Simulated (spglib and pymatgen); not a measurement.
# Sr2Sb3 in P2₁/c

Space group P2₁/c (No. 14); a = 6.7341 Å, b = 13.0917 Å, c = 15.3710 Å, α = γ = 90.00°, β = 90.12°

```csv
atom,site,symmetry,x,y,z
Sr,4e,1,0.2542,0.8757,0.0039
Sr,4e,1,0.2469,0.1267,0.4945
Sr,4e,1,0.0085,0.2783,0.2434
Sr,4e,1,0.5096,0.4716,0.2534
Sb,4e,1,0.7352,0.3675,0.0734
Sb,4e,1,0.4690,0.2232,0.1601
Sb,4e,1,0.5835,0.2039,0.3414
Sb,4e,1,0.0893,0.5466,0.1551
Sb,4e,1,0.0293,0.0299,0.1640
Sb,4e,1,0.2333,0.3852,0.4219
```

**Question.** How many optical modes are there at Γ, of which symmetry, and which show in IR and Raman spectra?

**Answer.** Point group 2/m, 40 atoms in the primitive cell, 120 modes. Γ = 30Ag + 30Bg + 30Au + 30Bu. Acoustic: Au + 2Bu. IR active: 29Au + 28Bu. Raman active: 30Ag + 30Bg. Silent: none. (Labels as in phonopy's character tables, standard setting.)

**Question.** Can this crystal be polar, piezoelectric or chiral, and how many independent tensor components has it?

**Answer.** 
* **Point group**: 2/m
* **Centre of inversion**: yes
* **Chiral (Sohncke) group**: no
* **Spontaneous polarisation**: forbidden
* **Dielectric tensor**: 4 independent; non-zero ε11, ε22, ε33, ε13
* **Piezoelectric tensor**: all zero
* **Elastic tensor**: 13 independent; non-zero C11, C12, C13, C15, C22, C23, C25, C33, C35, C44, C46, C55, C66

(Cartesian frame: b along y, a along x; Voigt indices.)

Coordinates from mp-16897 of the Materials Project (computed, not measured). By spglib and pymatgen, symprec 0.01 Å.
